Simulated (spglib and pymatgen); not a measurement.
## YbCu$_{2}$: one structure

Here is the system:

```cif
data_Cu4Yb2
_chemical_formula_sum 'Yb2 Cu4'
_space_group_name_H-M_alt 'P 1'
_space_group_IT_number 1
_cell_length_a 5.40213
_cell_length_b 5.40213
_cell_length_c 5.40213
_cell_angle_alpha 133.842
_cell_angle_beta 102.183
_cell_angle_gamma 95.525
loop_
_space_group_symop_operation_xyz
  'x, y, z'
loop_
_atom_site_label
_atom_site_type_symbol
_atom_site_fract_x
_atom_site_fract_y
_atom_site_fract_z
_atom_site_occupancy
Yb1 Yb 0.20688 0.45688 0.75000 1
Yb2 Yb 0.79312 0.54312 0.25000 1
Cu1 Cu 0.39254 0.83720 0.55534 1
Cu2 Cu 0.60746 0.16280 0.44466 1
Cu3 Cu 0.78186 0.83720 0.94466 1
Cu4 Cu 0.21814 0.16280 0.05534 1
```

What is the symmetry of this crystal? Give space group, standard cell and sites.

Orthorhombic, point group mmm, Pearson symbol oI12; the primitive cell holds 6 atoms. Sites, in one of the equivalent choices of origin:

Space group Imma (No. 74); a = 4.2352 Å, b = 6.7859 Å, c = 7.2627 Å, α = β = γ = 90.00°

```tsv
atom	site	symmetry	x	y	z
Yb	4e	mm2	0.0000	0.2500	0.5431
Cu	8h	m..	0.0000	0.0553	0.1628
```

The structure is the DFT-relaxed one (GGA, GGA+U or r2SCAN) of Materials Project entry mp-567538. Worked out with spglib and pymatgen to 0.01 Å.
